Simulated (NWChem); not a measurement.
A series in which one site is exchanged, each optimised at B3LYP/6-31G* with NWChem, gas phase unless a solvent is named. Pople sets run with spherical d functions. This build's default masses of Se (78.918 u) and Br (79.917 u) are each other's, which moves their modes by up to 0.6 %.

A: C(=CF)=C(C#C)Cl (C₅H₂ClF; site = Cl)
B: C(C#C)(=C=CF)F (C₅H₂F₂; site = F)
C: BrC(C#C)=C=CF (C₅H₂BrF; site = Br)
D: C#CC=C=CF (C5H3F; site = H)

### Question
Rank them by SMD solvation free energy in n-hexane, B3LYP/6-31G* (kcal/mol), lowest first.

### Answer
C (-4.2), A (-3.4), D (-3.1), B (-2.3)
